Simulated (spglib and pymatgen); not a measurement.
Li3Co(NiO3)2 in C2/m

Space group C2/m (No. 12); a = 12.921 Å, b = 2.845 Å, c = 5.767 Å, α = γ = 90.00°, β = 103.13°

```tsv
atom	site	symmetry	x	y	z
Li	2a	2/m	0.0000	0.0000	0.0000
Li	4i	m	0.1638	0.5000	0.3265
Co	2c	2/m	0.5000	0.5000	0.5000
Ni	4i	m	0.3359	0.0000	0.1664
O	4i	m	0.1537	0.0000	0.5966
O	4i	m	0.0011	0.5000	0.2757
O	4i	m	0.1686	0.0000	0.0655
```

Expand the sites to the full conventional cell.

24 atoms, in fractional coordinates:

| atom | x | y | z |
|---|---|---|---|
| Li | 0.0000 | 0.0000 | 0.0000 |
| Li | 0.5000 | 0.5000 | 0.0000 |
| Li | 0.1638 | 0.5000 | 0.3265 |
| Li | 0.3362 | 0.0000 | 0.6735 |
| Li | 0.6638 | 0.0000 | 0.3265 |
| Li | 0.8362 | 0.5000 | 0.6735 |
| Co | 0.0000 | 0.0000 | 0.5000 |
| Co | 0.5000 | 0.5000 | 0.5000 |
| Ni | 0.1641 | 0.5000 | 0.8336 |
| Ni | 0.3359 | 0.0000 | 0.1664 |
| Ni | 0.6641 | 0.0000 | 0.8336 |
| Ni | 0.8359 | 0.5000 | 0.1664 |
| O | 0.1537 | 0.0000 | 0.5966 |
| O | 0.3463 | 0.5000 | 0.4034 |
| O | 0.6537 | 0.5000 | 0.5966 |
| O | 0.8463 | 0.0000 | 0.4034 |
| O | 0.0011 | 0.5000 | 0.2757 |
| O | 0.4989 | 0.0000 | 0.7243 |
| O | 0.5011 | 0.0000 | 0.2757 |
| O | 0.9989 | 0.5000 | 0.7243 |
| O | 0.1686 | 0.0000 | 0.0655 |
| O | 0.3314 | 0.5000 | 0.9345 |
| O | 0.6686 | 0.5000 | 0.0655 |
| O | 0.8314 | 0.0000 | 0.9345 |

Coordinates from mp-754316 of the Materials Project (computed, not measured). (spglib and pymatgen; tolerance 0.01 Å.)
